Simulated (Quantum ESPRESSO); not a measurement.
# A self-consistent single point of S4Sc2Sr (P1, 28 atoms in the cell) with Quantum ESPRESSO

Method of the run: LDA (PW92), PseudoDojo standard norm-conserving (LDA) pseudopotentials (plane waves; Quantum ESPRESSO 7.5).

Input:

```fortran
&control
  calculation = 'scf'
  prefix = 'run'
  outdir = './out'
  pseudo_dir = './'
  tprnfor = .true.
  tstress = .true.
/
&system
  ibrav = 0
  nat = 28
  ntyp = 3
  ecutwfc = 80
  occupations = 'smearing'
  smearing = 'fermi-dirac'
  degauss = 0.0073499
/
&electrons
  conv_thr = 1.0e-11
/
ATOMIC_SPECIES
S     32.0600  S.upf
Sc    44.9559  Sc.upf
Sr    87.6200  Sr.upf
ATOMIC_POSITIONS angstrom
S     1.4434978176    0.9136925476    7.2016019023
S    10.1505135744    2.8765341392    6.4433395080
S     7.2748622592    0.9549955149   13.3108150201
S     4.3318315008    2.8460983844    0.3515603773
S     6.1287136128    0.9324786506    2.9146022224
S     5.5304665344    2.8039562793   10.7619579147
S     0.3121956864    0.9483958095    3.9255686897
S    11.3514058368    2.8504414895    9.7391275987
Sc    4.8879009792    0.9338205151   12.3034118031
Sc    6.7793423616    2.8608437743    1.3501988177
Sc   10.7048843136    0.9442794984    8.1768539528
Sc    0.9500955264    2.8293761068    5.4780809411
Sc    5.1101565696    0.9250927260    5.3544730169
Sc    6.5004698880    2.8207352554    8.2916151866
Sc   10.9338185088    0.9440111255    1.4990088877
Sc    0.7080135552    2.8137311007   12.1621651073
S     4.7813923584    0.9708143964    7.7864527820
S     6.8193907200    2.8610781281    5.8302829765
S    10.6237055232    0.9540996786   12.6588903905
S     0.9977765760    2.8223454928    0.9772589386
Sr    8.8388425728    0.9239549761    4.5905858750
Sr    2.7755304192    2.8521651239    9.0943977312
Sr    3.0706456320    0.9159340283    2.2614215812
Sr    8.5790285568    2.8417930783   11.3778541246
S     2.4158980224    0.9818668240   11.4934891056
S     9.2604440448    2.8287448635    2.1637666793
S     8.1866430720    0.9404013210    8.9798276296
S     3.4453339776    2.8269153919    4.6536185441
K_POINTS automatic
2 4 1  1 1 1
CELL_PARAMETERS angstrom
  11.6352000000     0.0000000000     0.0000000000
   0.0000000000     3.7799000000     0.0000000000
   0.0000000000     0.0000000000    13.6523000000
```

Output (repeated stretches shortened):

```
     G-vector sticks info
     --------------------
     sticks:   dense  smooth     PW     G-vecs:    dense   smooth      PW
     Sum        4009    4009   1085               391763   391763   55233

     bravais-lattice index     =            0
     lattice parameter (alat)  =      21.9873  a.u.
     unit-cell volume          =    4051.8801 (a.u.)^3
     number of atoms/cell      =           28
     number of atomic types    =            3
     number of electrons       =       224.00
     number of Kohn-Sham states=          134
     kinetic-energy cutoff     =      80.0000  Ry
     charge density cutoff     =     320.0000  Ry
     scf convergence threshold =      1.0E-11
     mixing beta               =       0.7000
     number of iterations used =            8  plain     mixing
     Exchange-correlation= SLA  PW   NOGX NOGC
                           (   1   4   0   0   0   0   0)

     crystal axes: (cart. coord. in units of alat)
               a(1) = (   1.000000   0.000000   0.000000 )
               a(2) = (   0.000000   0.324868   0.000000 )
               a(3) = (   0.000000   0.000000   1.173362 )

     reciprocal axes: (cart. coord. in units 2 pi/alat)
               b(1) = (  1.000000  0.000000  0.000000 )
               b(2) = (  0.000000  3.078177  0.000000 )
               b(3) = (  0.000000  0.000000  0.852252 )

     ./S.upf
     Pseudo is Norm-conserving + core correction, Zval =  6.0
     Using radial grid of 1132 points,  6 beta functions with:

     ./Sc.upf
     Pseudo is Norm-conserving + core correction, Zval = 11.0
     Using radial grid of 1622 points,  6 beta functions with:

     ./Sr.upf
     Pseudo is Norm-conserving + core correction, Zval = 10.0
     Using radial grid of 1812 points,  6 beta functions with:

     atomic species   valence    mass     pseudopotential
     S                 6.00    32.06000     S ( 1.00)
     Sc               11.00    44.95590     Sc( 1.00)
   [... lines left out ...]
         4        S      tau(   4) = (   0.3723040   0.2446110   0.0302152  )
         5        S      tau(   5) = (   0.5267390   0.0801429   0.2504987  )
         6        S      tau(   6) = (   0.4753220   0.2409891   0.9249483  )
   [... 17 lines left out ...]
        24        Sr     tau(  24) = (   0.7373340   0.2442410   0.9778821  )
        25        S      tau(  25) = (   0.2076370   0.0843876   0.9878205  )
        26        S      tau(  26) = (   0.7958990   0.2431196   0.1859673  )
        27        S      tau(  27) = (   0.7036100   0.0808238   0.7717811  )
        28        S      tau(  28) = (   0.2961130   0.2429623   0.3999603  )

     number of k points=     4  Fermi-Dirac smearing, width (Ry)=  0.0073
                       cart. coord. in units 2pi/alat
        k(    1) = (   0.2500000   0.3847721  -0.4261260), wk =   0.5000000
        k(    2) = (   0.2500000   1.1543163  -0.4261260), wk =   0.5000000
        k(    3) = (  -0.2500000   0.3847721   0.4261260), wk =   0.5000000
        k(    4) = (  -0.2500000   1.1543163   0.4261260), wk =   0.5000000

     Dense  grid:   391763 G-vectors     FFT dimensions: ( 125,  45, 150)

     Initial potential from superposition of free atoms

     starting charge     223.9530, renormalised to     224.0000
     Self-consistent Calculation

     iteration #  1     ecut=    80.00 Ry     beta= 0.70
     Davidson diagonalization with overlap
     ethr =  1.00E-02,  avg # of iterations =  3.5

     Threshold (ethr) on eigenvalues was too large:
     Diagonalizing with lowered threshold

     Davidson diagonalization with overlap
     ethr =  8.01E-04,  avg # of iterations =  2.0

     total energy              =   -1405.41986191 Ry
     estimated scf accuracy    <       1.67457378 Ry

     iteration #  2     ecut=    80.00 Ry     beta= 0.70
     Davidson diagonalization with overlap
     ethr =  7.48E-04,  avg # of iterations =  6.0

     total energy              =   -1405.20485094 Ry
     estimated scf accuracy    <       3.85394839 Ry

     iteration #  3     ecut=    80.00 Ry     beta= 0.70
     Davidson diagonalization with overlap
     ethr =  7.48E-04,  avg # of iterations =  5.5

     total energy              =   -1406.10354906 Ry
     estimated scf accuracy    <       0.38525812 Ry

   [... 18 blocks of this kind left out ...]

     iteration # 22     ecut=    80.00 Ry     beta= 0.70
     Davidson diagonalization with overlap
     ethr =  1.00E-13,  avg # of iterations =  1.5

     total energy              =   -1406.17126667 Ry
     estimated scf accuracy    <          2.3E-11 Ry

     iteration # 23     ecut=    80.00 Ry     beta= 0.70
     Davidson diagonalization with overlap
     ethr =  1.00E-13,  avg # of iterations =  1.0
     End of self-consistent calculation

          k = 0.2500 0.3848-0.4261 ( 48940 PWs)   bands (ev):

   -41.5008 -41.4184 -41.4143 -41.4041 -41.2842 -41.2705 -41.2257 -41.1808
   -26.7547 -26.7422 -26.7054 -26.6999 -20.4151 -20.4069 -20.3806 -20.3409
   -20.3316 -20.3254 -20.3234 -20.3105 -20.3005 -20.2988 -20.2866 -20.2790
   -20.2079 -20.1834 -20.1799 -20.1692 -20.1625 -20.1559 -20.1446 -20.1245
   -20.1216 -20.0882 -20.0805 -20.0778  -8.9220  -8.9027  -8.8927  -8.8768
    -8.8689  -8.8665  -8.8509  -8.8262  -8.7771  -8.7617  -8.7318  -8.7221
    -4.9209  -4.8519  -4.6215  -4.5754  -4.2195  -4.1937  -4.1452  -4.0911
    -4.0186  -3.9904  -3.8892  -3.8771  -3.8283  -3.7890  -3.7668  -3.7345
     3.3241   3.3693   3.5447   3.5585   3.5746   3.6428   3.8898   3.9098
     4.1702   4.1989   4.3247   4.3569   4.5715   4.5923   4.7148   4.7402
     4.8961   4.9213   5.0378   5.0613   5.1878   5.2149   5.3225   5.3338
     5.3757   5.4094   5.4848   5.5010   5.5873   5.6191   5.6878   5.7007
     5.7527   5.7825   5.9955   6.0149   6.0725   6.1047   6.1699   6.1962
     6.3580   6.3971   6.5973   6.6275   6.7004   6.7118   6.9725   7.0194
     9.0418   9.0915   9.1947   9.2614   9.3762   9.3895   9.4975   9.5406
     9.6550   9.6877   9.7211   9.7675   9.9296   9.9628   9.9955  10.0265
    10.0677  10.0826  10.2754  10.2953  10.4305  10.4492

          k = 0.2500 1.1543-0.4261 ( 48992 PWs)   bands (ev):

   -41.4983 -41.4159 -41.4116 -41.4018 -41.2814 -41.2680 -41.2230 -41.1782
   -26.7362 -26.7238 -26.6868 -26.6815 -20.4291 -20.4053 -20.4010 -20.3442
   -20.3434 -20.3407 -20.3265 -20.3225 -20.3154 -20.3083 -20.3055 -20.2923
   -20.2315 -20.2228 -20.1832 -20.1759 -20.1721 -20.1648 -20.1576 -20.1447
   -20.1203 -20.1123 -20.0830 -20.0758  -9.0972  -9.0766  -9.0581  -9.0411
    -8.8423  -8.8259  -8.8176  -8.8049  -8.7948  -8.7854  -8.7769  -8.7630
    -4.4138  -4.3148  -4.2066  -4.1449  -4.0845  -4.0112  -3.9927  -3.9750
    -3.9100  -3.8920  -3.8625  -3.8280  -3.8156  -3.8118  -3.7926  -3.7687
     3.3478   3.3909   3.4293   3.4665   3.6698   3.6811   3.7512   3.7796
   [... lines left out ...]
     the Fermi energy is     7.9905 ev
!    total energy              =   -1406.17126667 Ry
   [... lines left out ...]

     convergence has been achieved in  23 iterations

     Forces acting on atoms (cartesian axes, Ry/au):

     atom    1 type  1   force =    -0.00812887    0.00758894   -0.00344890
     atom    2 type  1   force =     0.01965264   -0.00952802    0.00893133
     atom    3 type  1   force =    -0.00815553   -0.00057868   -0.00299551
     atom    4 type  1   force =     0.01973370   -0.00416667    0.00084407
     atom    5 type  1   force =    -0.00008921    0.00513945    0.01187698
     atom    6 type  1   force =     0.00052609    0.00626503   -0.02057045
   [... 17 lines left out ...]
     atom   24 type  3   force =     0.00307003   -0.00020924    0.00068484
     atom   25 type  1   force =    -0.01176065   -0.00580708   -0.00647377
     atom   26 type  1   force =     0.00327684    0.00048289    0.00655595
     atom   27 type  1   force =    -0.00507257    0.00103324    0.00267963
     atom   28 type  1   force =     0.00248094   -0.00033547   -0.00182523

     Total force =     0.070196     Total SCF correction =     0.000007

          total   stress  (Ry/bohr**3)                   (kbar)     P=      -40.26
  -0.00028105   0.00000377  -0.00000661          -41.34        0.55       -0.97
   0.00000377  -0.00029931  -0.00000090            0.55      -44.03       -0.13
  -0.00000661  -0.00000090  -0.00024077           -0.97       -0.13      -35.42

   JOB DONE.
```

The run converged in 23 iterations.

The starting cell comes from a database of published, mostly measured structures (it also holds non-ambient and calculated ones), without a prior relaxation at this level. Its atoms were displaced at random from the sites of space group no. 62. With a pressure of about -4 GPa the cell is away from its equilibrium volume at this level.

Cost on one core of a shared machine: roughly 30 min.
